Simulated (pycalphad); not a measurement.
An equivalent pycalphad script:

```python
from pycalphad import Database, equilibrium, calculate, variables as v
import numpy as np
db = Database('COST507.tdb')
comps = ['W', 'AL', 'VA']
phases = ['AL12W', 'AL2W', 'AL4W', 'AL5W', 'AL77W23', 'AL7W3', 'BCC_A2', 'FCC_A1', 'LIQUID']
eq = equilibrium(db, comps, phases, {v.X('AL'): 0.452, v.T: np.arange(3050, 499, -75), v.P: 101325, v.N: 1}, output=['HM', 'SM'])
```

All values are pycalphad results on the COST 507 light-alloy database (1999) (1 atm), not direct measurements. No gas phase is included, though pure Al would boil below 3050 K. The data set is of 1999 and partly superseded. Amounts are mole fractions of atoms. Kinetics are ignored, which matters at the lower temperatures.

Results at three of the temperatures:

```
T = 2375.00 K, P = 101325 Pa, N = 1 mol of atoms
G = -160913 J/mol, H = 67073 J/mol, S = 95.99 J/(mol K)  (SER reference)
chemical potentials (J/mol): W -153751, Al -169597
phase             fraction       x(W)      x(Al)
LIQUID              0.6080     0.2992     0.7008
BCC_A2              0.3920     0.9340     0.0660
```

```
T = 2225.00 K, P = 101325 Pa, N = 1 mol of atoms
G = -146687 J/mol, H = 61764 J/mol, S = 93.69 J/(mol K)  (SER reference)
chemical potentials (J/mol): W -140506, Al -154180
phase             fraction       x(W)      x(Al)
LIQUID              0.5839     0.2784     0.7216
BCC_A2              0.4161     0.9264     0.0736
```

```
T = 1850.00 K, P = 101325 Pa, N = 1 mol of atoms
G = -112766 J/mol, H = 47437 J/mol, S = 86.60 J/(mol K)  (SER reference)
chemical potentials (J/mol): W -108954, Al -117389
phase             fraction       x(W)      x(Al)
AL2W                0.6168     0.3333     0.6667
BCC_A2              0.3832     0.8935     0.1065
```

Changes of the phase set, refined by bisection:

```json
[
 {"T (K)": "1925.7", "phases above": "bcc + liquid", "phases below": "AL2W + bcc"},
 {"T (K)": "1602.6", "phases above": "AL2W + bcc", "phases below": "AL7W3 + bcc"},
 {"T (K)": "1580.1", "phases above": "AL7W3 + bcc", "phases below": "AL77W23 + bcc"},
 {"T (K)": "1571.1", "phases above": "AL77W23 + bcc", "phases below": "AL4W + bcc"}
]
```

Database names, with the compositions (at.%) that they take in these runs: AL2W: Al 67 W 33; AL4W: Al 80 W 20. BCC_A2 is bcc.
